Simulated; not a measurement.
**Zr2NO2 MXene monolayer in a perpendicular field**

Aim: how the Zr2NO2 MXene monolayer screens a field along its normal, and what the field does to its bands. A positive field points along +c.

Method: plane-wave DFT, PBE-D3(BJ), built-in PAW.

**1. The structure**

The cell holds 5 atoms: 2 O, 2 Zr and 1 N. Cell: a = 3.217 Å, b = 3.217 Å, c = 41.025 Å, α = 90.0°, β = 90.0°, γ = 120.0°. Vacuum lies along c.

**2. Relaxation**

The starting cell is a guess, so the in-plane lattice and the atoms are relaxed first, with the slab cut off from its images along the normal.

Contents of input.yaml:

```yaml
crystal:
  lattice:
    - [3.2175, 0.0, 0.0]
    - [-1.60875, 2.7864367367, 0.0]
    - [0.0, 0.0, 41.0246026426]
  atoms:
    - { symbol: O, position: [0.3333333333, 0.6666666667, 0.4387611053] }
    - { symbol: Zr, position: [0.6666666667, 0.3333333333, 0.4690541847], spin: 1.0 }
    - { symbol: "N", position: [0.0, 0.0, 0.5] }
    - { symbol: Zr, position: [0.3333333333, 0.6666666667, 0.5309458153], spin: 1.0 }
    - { symbol: O, position: [0.6666666667, 0.3333333333, 0.5612388947] }
  periodic: [true, true, false]
magnetization:
  spin_polarized: true
kpoints:
  mp_grid: { grid: [12, 12, 1] }
hamiltonian:
  xc: pbe
  dispersion: d3bj
scf:
  occupations: { method: fermi_dirac, width: 0.05 }
  convergence: { dr2_threshold: 1.0e-09 }
relax:
  f_tol: 0.004
  max_steps: 90
  cell: {}
output:
  write_potential: true
  write_density: true
  volumetric_format: npy
```

Launch:

```
$ dft run input.yaml --threads 2 --pin off --max-ram 3072MiB --backend cpu --events-out ev --progress --plain --runs-dir out
```

Numbers of over 12 decimals in the logs are rounded to 6 here.

What it wrote:

```text
Warning: relax.cell: scf.convergence.dr2_threshold = 1e-9 eV is looser than the 2.2149504457e-10 eV advised for a relaxation that steers and ends on the stress (1e-10 eV for each atom of the cell: 5, times the square of relax.cell.stress_2d_tol = 0.05 N/m over 15.0 Å (the atoms' height at the walk's start and 5 Å past either face), 3.328e-2 GPa, over a crystal's default 0.05). What an SCF threshold leaves in a stress goes as its square root, and in the free energy as the threshold itself, and one threshold admits the most on a small cell: [figures from the program's tests cut] Set scf.convergence.dr2_threshold to 2.2149504457e-10 eV or tighter. [rest of the remark cut]
Engine: dft, aarch64-unknown-linux-gnu
Pseudopotentials: kind: paw
Pseudopotential: O, paw, valence charge 6, recommended cutoff 420 eV (normal), O.paw
Pseudopotential: Zr, paw, valence charge 12, recommended cutoff 420 eV (normal), Zr.paw
Pseudopotential: N, paw, valence charge 5, recommended cutoff 420 eV (normal), N.paw
Functional definition: PBE
  parameter kappa = 0.804
  parameter beta = 0.066725
  exchange = pbe_x(kappa = kappa, mu = beta*pi^2/3)
  correlation = pbe_c(beta = beta)
Crystal: 5 atoms, lattice volume = 367.800 Å³
Basis set: ecut = 420 eV, 7325 PW (Γ), exchange–correlation on 48×48×576 points (8 copies of the dense FFT grid, shifted against one another)
Bands: 27, of which v1, the nominal top of the filled ones, is band 21 counted from 1 (20 counted from 0)
Symmetry: 12 space group operations
Space group: P-3m1 (ITA 164), of the structure as read, at distance tolerance 7.2e-5 Å
Magnetic group: BNS 164.85 (UNI 1315), of the structure as read, at distance tolerance 7.2e-5 Å
k-points: 19 of 144
Non-local potential: O, projectors of the file, l = 0: 2, l = 1: 2, l = 2: 1
Non-local potential: Zr, projectors of the file, l = 0: 3, l = 1: 2, l = 2: 2, l = 3: 2
Non-local potential: N, projectors of the file, l = 0: 2, l = 1: 2, l = 2: 1
PAW form: soft (Blöchl's): semilocal exchange-correlation on the pseudo side does not see the compensation charge
PAW one-centre angular grid: O, 110 points (default); XC on 64 Gauss nodes
PAW one-centre angular grid: Zr, 590 points (default); XC on 64 Gauss nodes
PAW one-centre angular grid: N, 110 points (default); XC on 64 Gauss nodes
Initial density: superposition of atomic densities (neutral atoms: chi_scale 0, normalization atom)
Starting moments: Σ|m| = 2 μB on 2 of 5 sites
Initial wavefunctions: pseudopotential atomic-orbital guess
Functional: x = pbe(κ = 0.804, μ = 0.219515), c = pbe(β = 0.066725)
SCF iter   1: F=—  HF=-9898.905494 eV  |F-HF|=—  |Δ(HF+E_count)|=         —  Δρ=3.54e-2 (↑3.54e-2 ↓3.37e-2)  dr2=2.13e1  dr2_m=1.89e-1  M=0.466 μB ∫|m|=0.637 μB  β_m=0.30  ethr=3.10e-3  ⟨swp⟩=13.9  Hψ=7781  notcnv=0
Mixer restart at iter 1: flushing history
preconditioner: auto → LDOS  [metal: Δε(μ)=0.077 eV  Ē_g=11.675 eV  σ=0.050 eV  W_gap=0.36  n_scr=24 (ndim 8)  ℏωp=9.7 eV  f_vac=0.793  D(μ)=0.58/eV (n_scr^D=6)]
spin=Collinear: LDOS preconditioning applied to the charge; magnetization (m = ρ↑ − ρ↓) channel mixes plain (no charge-response kernel on spin).
SCF iter   2: F=—  HF=-9894.453601 eV  |F-HF|=—  |Δ(HF+E_count)|=    4.45e0  Δρ=1.20e-2 (↑1.20e-2 ↓1.01e-2)  dr2=1.75e0  dr2_m=9.42e-2  M=0.419 μB ∫|m|=0.592 μB  β_m=0.35  ethr=3.10e-3  ⟨swp⟩=5.0  Hψ=3421  notcnv=0  defer=43
preconditioner: auto → Resta (q_TF=auto, 1.893 Å⁻¹)  ε∞=1.9  [insulator: Δε(μ)=0.156 eV  Ē_g=10.445 eV  σ=0.050 eV  W_gap=0.65  n_scr=24 (ndim 8)  ℏωp=9.7 eV  f_vac=0.798  D(μ)=0.74/eV (n_scr^D=6)  ε∞_Penn≈1.9  vacuum switching on, ρ_ref=7.9e-3 e/Å³]
spin=Collinear: Resta preconditioning applied to the charge; magnetization (m = ρ↑ − ρ↓) channel mixes plain (no charge-response kernel on spin).
SCF iter   3: F=—  HF=-9894.225933 eV  |F-HF|=—  |Δ(HF+E_count)|=   2.28e-1  Δρ=7.13e-3 (↑7.13e-3 ↓6.94e-3)  dr2=2.76e-1  dr2_m=3.99e-2  M=0.311 μB ∫|m|=0.454 μB  β_m=0.52  ethr=3.10e-3  ⟨swp⟩=3.1  Hψ=1917  notcnv=0  defer=42
SCF iter   4: F=—  HF=-9894.407015 eV  |F-HF|=—  |Δ(HF+E_count)|=         —  Δρ=4.98e-3 (↑4.98e-3 ↓4.14e-3)  dr2=3.17e-1  dr2_m=2.17e-2  M=0.100 μB ∫|m|=0.188 μB  β_m=0.52  ethr=6.73e-4  ⟨swp⟩=3.8  Hψ=2412  notcnv=0  defer=40
SCF iter   5: F=—  HF=-9894.367849 eV  |F-HF|=—  |Δ(HF+E_count)|=   3.92e-2  Δρ=1.13e-3 (↑1.13e-3 ↓7.11e-4)  dr2=3.03e-3  dr2_m=2.39e-3  M=0.050 μB ∫|m|=0.098 μB  β_m=0.63  ethr=6.73e-4  ⟨swp⟩=3.1  Hψ=1842  notcnv=0  defer=42
SCF iter   6: F=—  HF=-9894.371423 eV  |F-HF|=—  |Δ(HF+E_count)|=   3.57e-3  Δρ=4.84e-4 (↑4.84e-4 ↓4.79e-4)  dr2=1.34e-3  dr2_m=5.57e-4  M=0.026 μB ∫|m|=0.051 μB  β_m=0.62  ethr=7.39e-6  ⟨swp⟩=4.0  Hψ=2817  notcnv=0  defer=39
SCF iter   7: F=—  HF=-9894.372048 eV  |F-HF|=—  |Δ(HF+E_count)|=   6.25e-4  Δρ=2.66e-4 (↑2.08e-4 ↓2.66e-4)  dr2=7.24e-4  dr2_m=8.94e-5  M=0.011 μB ∫|m|=0.020 μB  β_m=0.62  ethr=3.28e-6  ⟨swp⟩=3.3  Hψ=2131  notcnv=0  defer=40
SCF iter   8: F=—  HF=-9894.372090 eV  |F-HF|=—  |Δ(HF+E_count)|=   4.23e-5  Δρ=8.43e-5 (↑5.74e-5 ↓8.43e-5)  dr2=1.07e-5  dr2_m=1.49e-5  M=0.004 μB ∫|m|=0.008 μB  β_m=0.74  ethr=1.77e-6  ⟨swp⟩=3.1  Hψ=1852  notcnv=0  defer=39
SCF iter   9: F=—  HF=-9894.372120 eV  |F-HF|=—  |Δ(HF+E_count)|=   2.99e-5  Δρ=2.63e-5 (↑2.63e-5 ↓1.78e-5)  dr2=2.02e-6  dr2_m=1.44e-6  M=0.001 μB ∫|m|=0.002 μB  β_m=0.75  ethr=2.60e-8  ⟨swp⟩=3.9  Hψ=2557  notcnv=0  defer=39
SCF iter  10: F=—  HF=-9894.372122 eV  |F-HF|=—  |Δ(HF+E_count)|=   2.14e-6  Δρ=7.63e-6 (↑7.63e-6 ↓5.39e-6)  dr2=4.34e-8  dr2_m=1.35e-7  M=0.000 μB ∫|m|=0.001 μB  β_m=0.88  ethr=4.92e-9  ⟨swp⟩=3.3  Hψ=2154  notcnv=0  defer=39
SCF iter  11: F=—  HF=-9894.372123 eV  |F-HF|=—  |Δ(HF+E_count)|=   1.71e-7  Δρ=2.68e-6 (↑9.85e-7 ↓2.68e-6)  dr2=2.46e-8  dr2_m=6.94e-9  M=0.000 μB ∫|m|=0.000 μB  β_m=0.85  ethr=1.06e-10  ⟨swp⟩=4.2  Hψ=2744  notcnv=0  defer=39
SCF iter  12: F=—  HF=-9894.372123 eV  |F-HF|=—  |Δ(HF+E_count)|=  2.80e-10  Δρ=7.98e-7 (↑7.98e-7 ↓5.34e-7)  dr2=1.26e-9  dr2_m=1.10e-9  M=0.000 μB ∫|m|=0.000 μB  β_m=0.91  ethr=6.01e-11  ⟨swp⟩=3.0  Hψ=2040  notcnv=0  defer=39
SCF iter  13: F=—  HF=-9894.372123 eV  |F-HF|=—  |Δ(HF+E_count)|=  5.22e-10  Δρ=1.76e-7 (↑1.73e-7 ↓1.76e-7)  dr2=1.58e-10  dr2_m=5.60e-11  M=0.000 μB ∫|m|=0.000 μB  β_m=0.87  ethr=3.08e-12  ⟨swp⟩=3.9  Hψ=2554  notcnv=0  defer=39
SCF iter  14: F=-9894.372123 eV  HF=-9894.372123 eV  |F-HF|=1.16e-10  |Δ(HF+E_count)|=  5.46e-11  Δρ=6.90e-8 (↑4.13e-8 ↓6.90e-8)  dr2=4.23e-11  dr2_m=2.70e-12  M=0.000 μB ∫|m|=0.000 μB  ethr=1.00e-12  ⟨swp⟩=8.9  Hψ=7665  notcnv=0
[...]
relax step   5: F+E_penalty+E_count = -9895.34683366 eV  Δ(F+E_penalty+E_count) = -1.857e-3 eV  max|allowed force component| = 4.149e-3 eV/Å  Δτ_max = 0.0053 Å  P = -0.027 N/m  Ω = 373.712 Å³  energy of the carried Pulay correction = -3.246e-3 eV  fix = [c, alpha, beta]  reactions: c -0.000 N/m  (9 SCF iters, accepted)
[...]
relax step   6: F+E_penalty+E_count = -9895.34688702 eV  Δ(F+E_penalty+E_count) = -5.336e-5 eV  max|allowed force component| = 4.405e-4 eV/Å  Δτ_max = 0.0006 Å  P = -0.002 N/m  Ω = 373.621 Å³  energy of the carried Pulay correction = -3.197e-3 eV  fix = [c, alpha, beta]  reactions: c -0.000 N/m  (5 SCF iters, accepted)
[...]
relax step   7: F+E_penalty+E_count = -9895.35040265 eV  Δ(F+E_penalty+E_count) = -3.516e-3 eV  max|allowed force component| = 1.058e-3 eV/Å  Δτ_max = 0.0000 Å  P = +0.081 N/m  Ω = 373.621 Å³  fix = [c, alpha, beta]  reactions: c +0.000 N/m  stress off target by 8.11e-2 N/m on what of the cell is left free  SCF on the basis re-selected at this cell (its energy is not comparable with the rows above)  (5 SCF iters)
[...]
relax step   8: F+E_penalty+E_count = -9895.35031397 eV  Δ(F+E_penalty+E_count) = +8.868e-5 eV  max|allowed force component| = 1.110e-4 eV/Å  Δτ_max = 0.0006 Å  P = +0.004 N/m  Ω = 373.803 Å³  energy of the carried Pulay correction = -1.009e-4 eV  fix = [c, alpha, beta]  reactions: c +0.000 N/m  (6 SCF iters, accepted)
iter 1 solved again at ethr=9.00e-8 eV; its pass at ethr=3.10e-3 eV (dr2=3.69e-5 eV) is discarded
SCF iter   1: F=—  HF=-9895.350464 eV  |F-HF|=—  |Δ(HF+E_count)|=         —  Δρ=1.30e-6 (↑1.30e-6 ↓1.30e-6)  dr2=2.59e-9  dr2_m=4.18e-11  M=-0.000 μB ∫|m|=0.000 μB  β_m=0.65  ethr=9.00e-8  ⟨swp⟩=7.2  Hψ=13012  notcnv=0
eigensolver tolerance schedule: the retry pair's looser diagonalisation over-reported the residual by 14269.67 of it (diagonalisation noise at 0.71 of the residual, at the tolerance the schedule requests for it); recorded, not acted on — ethr = c·dr2/N_el stays at c = 1.0e-1
preconditioner: auto → LDOS  [metal: Δε(μ)=0.013 eV  Ē_g=10.473 eV  σ=0.050 eV  W_gap=0.06  n_scr=22 (ndim 8)  ℏωp=9.6 eV  f_vac=0.812  D(μ)=2.60/eV (n_scr^D=14)]
spin=Collinear: LDOS preconditioning applied to the charge; magnetization (m = ρ↑ − ρ↓) channel mixes plain (no charge-response kernel on spin).
SCF iter   2: F=—  HF=-9895.350470 eV  |F-HF|=—  |Δ(HF+E_count)|=   5.75e-6  Δρ=4.99e-7 (↑4.99e-7 ↓4.81e-7)  dr2=5.55e-10  dr2_m=1.88e-11  M=-0.000 μB ∫|m|=0.000 μB  β_m=0.61  ethr=6.31e-12  ⟨swp⟩=6.7  Hψ=4383  notcnv=0
SCF iter   3: F=-9895.350472 eV  HF=-9895.350472 eV  |F-HF|=2.60e-7  |Δ(HF+E_count)|=   2.10e-6  Δρ=1.34e-7 (↑1.33e-7 ↓1.34e-7)  dr2=1.15e-10  dr2_m=5.27e-12  M=-0.000 μB ∫|m|=0.000 μB  ethr=1.35e-12  ⟨swp⟩=15.6  Hψ=9310  notcnv=0
the starting moments were not kept: the SCF closed with an absolute magnetisation of 1.2e-5 μB, where they sum to 2 μB in size (2 sites). That is at most 0.1 of that sum. Measured as dr2_m measures the in/out step, that magnetisation stands 1.1e-11 eV from none, at or under the dr2_threshold of 1.0e-9 eV: it is no larger than a step whose dr2_m would equal this threshold.
SCF 9 converged in 3 iterations: F = -9895.350472 eV  dr2 = 1.15e-10
relax step   9: F+E_penalty+E_count = -9895.35047226 eV  Δ(F+E_penalty+E_count) = -1.583e-4 eV  max|allowed force component| = 1.100e-4 eV/Å  Δτ_max = 0.0000 Å  P = +0.005 N/m  Ω = 373.803 Å³  fix = [c, alpha, beta]  reactions: c +0.000 N/m  stress off target by 5.21e-3 N/m on what of the cell is left free  SCF on the basis re-selected at this cell (its energy is not comparable with the rows above)  (3 SCF iters)
basis re-selected at this cell: Δ(F+E_penalty+E_count) = -1.583e-4 eV, ΔP = +0.001 N/m vs the last step (what re-selecting the basis moved, of the pressure what is left beyond the Pulay correction that the steps carried, after the strain that the cell walked since its last selection, with what the two solves' SCF thresholds leave and, on support functions, any second-order correction that the steps lacked; it is no m [...]
WARN: The output density's exchange-correlation potential varies sharply where the density is thin. Do not read a vacuum level from v_tot or v_xc, or from such a field of the output density. On a cell that repeats whose density bears no net charge and no dipole along the vacuum's axis use v_es (v_loc + v_h of the components); under efield.dipole_correction with no amplitude use v_es + v_field, which holds any externa [...]
SCF converged after 3 iterations
Magnetization: -0.0000 μB (20.5000 up, 20.5000 down)
Absolute magnetization: 0.0000 μB (∫|ρ↑−ρ↓|, with the PAW one-centre terms)
Spin contamination: 0.0000 ħ² per cell (⟨S²⟩ above its minimum at these occupations)
Per-site moments (μB) at R_I (Å): [(-3.748922038280267e-7, 0.871633), (-1.8110018444433347e-6, 0.871633), (8.663812106060214e-7, 0.952567), (-1.8110018444249761e-6, 0.871633), (-3.7489220388071255e-7, 0.871633)]
Free energy (F): -9895.350472 eV
Harris-Foulkes:  -9895.350472 eV  (|F-HF|=2.60e-7)
Internal energy: -9895.330398 eV  (E = F + TS)
E sigma→0 (E₀):  -9895.340435 eV
Entropy (-TS):   -0.020074 eV (-4.015 meV/atom)
Fermi energy:    -4.738843 eV
--- Per-component energies (eV) ---
  E_band       = -929.865941
  E_kinetic    = 1153.023310
  E_local      = -140534.203551  (includes V_loc(G=0)·N_el)
  E_nonlocal   = 295.024503
  E_hartree    = 69528.112323
  E_xc         = -535.093021
  E_vxc        = -651.918450  (∫ρ·V_xc dr)
  E_paw        = -6349.065887  (= ΣΔE_a)
  E_vpaw       = -248.021554  (= ΣTr[D̂ρ^β])
  E_aug_tail   = 0.005066  (compensation charges beyond the density's cutoff)
  E_ewald      = 66547.955496
  E_disp       = -1.088637  (pairwise vdW)
  E_smearing   = -0.020074  (= −TS)
  E_closure    = -0.000000  (closes the sum)
  Σ components = -9895.350472   (vs F -9895.350472, Δ=0.00e0)
--- Forces (eV/Å), atoms counted from 1 ---
  atom   1  O     -0.00000000     0.00000000     0.00011001
  atom   2  Zr     0.00000000     0.00000000     0.00009781
  atom   3  N      0.00000000    -0.00000000     0.00000000
  atom   4  Zr    -0.00000000    -0.00000000    -0.00009781
  atom   5  O     -0.00000000    -0.00000000    -0.00011001
  max |Σ_I F_I| component: 6.48e-17 eV/Å
--- 2D stress c σ (N/m, compression-positive) ---
        0.005215       0.000000       0.000000
       -0.000000       0.005215       0.000000
        0.000000       0.000000       0.000000
  P = ½ c Tr σ = 0.0052 N/m
--- Band table (eV; the first three rows and the last of 38) ---
  k-point 0 ↑: bands = [... 17 lower, -8.2726, -7.8166, -7.8166, -4.2807, -4.2807, -3.9598, -2.6702, -2.6702, ... 2 higher]
  k-point 1 ↑: bands = [... 17 lower, -8.2304, -8.1031, -7.9690, -4.3576, -4.0604, -3.9423, -2.6304, -2.5224, ... 2 higher]
  k-point 2 ↑: bands = [... 17 lower, -8.9969, -8.2790, -7.9766, -4.7343, -3.6186, -3.5761, -2.4272, -2.3139, ... 2 higher]
  k-point 18 ↓: bands = [... 17 lower, -9.3422, -8.8662, -8.8662, -3.8532, -3.2484, -3.2484, -2.1965, -1.6825, ... 2 higher]
  the weakly bound empty levels are not read free of the cell's end (no_gap_told)
--- Relaxed structure (7 steps of the walk, 7 accepted, 2 SCFs on fresh bases) ---
  F+E_penalty+E_count = -9895.35047226 eV   max|allowed force component| = 1.100e-4 eV/Å   (the final SCF, on the basis selected at the relaxed cell)
  cell:  # Å, volume = 373.8033 Å³
    - [3.243650, 0, 0]
    - [-1.621825, 2.809084, 0]
    - [0, 0, 41.0246026426]
  atoms:
    - { symbol: O, position: [0.333333, 0.666667, 0.443208] }
    - { symbol: Zr, position: [0.666667, 0.333333, 0.467065] }
    - { symbol: N, position: [0, 0, 0.5] }
    - { symbol: Zr, position: [0.333333, 0.666667, 0.532935] }
    - { symbol: O, position: [0.666667, 0.333333, 0.556792] }
```

It took 2.3 min on 2 threads of Arm Neoverse V1, shared host; peak memory 0.81 GiB.

The steps of the relaxation:

```
step  energy less that of the first step (eV)  largest force component (eV/Å)  volume (Å³)
   1                                   0.0000                          4.8350       367.80
   2                                  -0.7079                          2.7595       374.76
   3                                  -0.9292                          0.2636       383.16
   4                                  -0.9729                          0.0611       370.54
   5                                  -0.9747                          0.0041       373.71
   6                                  -0.9748                          0.0004       373.62
  7*                                  -0.9783                          0.0011       373.62
   8                                  -0.9782                          0.0001       373.80
  9*                                  -0.9783                          0.0001       373.80
```

Relaxation steps marked * repeat the geometry before them on a plane-wave basis chosen anew for their cell, so energy and pressure can jump there.

The run keeps the 12 symmetry operations that it works with, so distortions that break them were not tested.

```
cell as run  before  after  change
      a (Å)   3.217  3.244  +0.8 %
      b (Å)   3.217  3.244  +0.8 %
```

The atoms that moved most (Å, along periodic axes as changes of fractional coordinates times the final cell, across vacuum about the mean position):

| atom | dx | dy | dz | length |
| --- | --- | --- | --- | --- |
| O1 | 0.000 | 0.000 | 0.182 | 0.182 |
| O5 | 0.000 | 0.000 | -0.182 | 0.182 |
| Zr2 | 0.000 | 0.000 | -0.082 | 0.082 |
| Zr4 | 0.000 | 0.000 | 0.082 | 0.082 |

The relaxed structure:

```xyz
5
Lattice="3.2437 0.0000 0.0000 -1.6218 2.8091 0.0000 0.0000 0.0000 41.0246" Properties=species:S:1:pos:R:3
O     0.0000    1.8727   18.1824
Zr    1.6218    0.9364   19.1612
N     0.0000    0.0000   20.5123
Zr    0.0000    1.8727   21.8634
O     1.6218    0.9364   22.8422
```

This step gave:

* energy at zero smearing: -9895.3404 eV

The lattice constant a goes from 3.217 to 3.244 Å.

(Continued in part 2 of 2.)

[Logs are printed without paths, hosts, clocks, repeated set-up lines and the standing remarks that a program may print on its own settings, such as how far it seeks lower states.]

[Hosts, paths, dates, database ids (printed as entryN), source tags and the programs' standing remarks are cut or masked in the printed files.]

[Maps of the electrostatic potential energy from the program leave out the sawtooth potential of an applied field or a dipole correction, so their vacuum need not be flat; planar profiles and work functions include it.]
